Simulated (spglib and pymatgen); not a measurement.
Simulated powder pattern, Fe Kα, λ = 1.93735 Å (kinematic, ideal powder, no thermal factors, no anomalous dispersion; the 14 strongest lines at most, above 1 %, up to 2θ = 90°):

| 2θ (°) | I/Imax (%) |
|---|---|
| 26.85 | 78 |
| 29.66 | 31 |
| 30.61 | 23 |
| 39.10 | 18 |
| 41.28 | 100 |
| 43.15 | 25 |
| 52.16 | 26 |
| 55.07 | 52 |
| 57.06 | 20 |
| 61.78 | 41 |
| 62.30 | 17 |
| 79.27 | 17 |
| 81.65 | 18 |
| 83.31 | 15 |

Problem. Which structure gives this pattern?
A) CaAsPt, I4₁md (No. 109), a = b = 4.1909 Å, c = 44.0388 Å, α = β = γ = 90.00°
B) Ca3(InAs2)2, Pnnm (No. 58), a = 6.6644 Å, b = 16.1848 Å, c = 4.3327 Å, α = β = γ = 90.00°
C) YbAsPt, P6₃/mmc (No. 194), a = b = 4.3093 Å, c = 15.5688 Å, α = β = 90.00°, γ = 120.00°
D) Ca3(Cd2Pt)4, Fm-3m (No. 225), a = b = c = 13.7373 Å, α = β = γ = 90.00°

Solution. A, CaAsPt, I4₁md (No. 109), a = b = 4.1909 Å, c = 44.0388 Å, α = β = γ = 90.00°

Other candidates: Ca3(InAs2)2, DFT-relaxed, Materials Project mp-650513; YbAsPt, DFT-relaxed, Materials Project mp-1101973; Ca3(Cd2Pt)4, DFT-relaxed, Materials Project mp-1192828.

Structure: Materials Project mp-28340, relaxed with DFT. (spglib and pymatgen; tolerance 0.01 Å.)
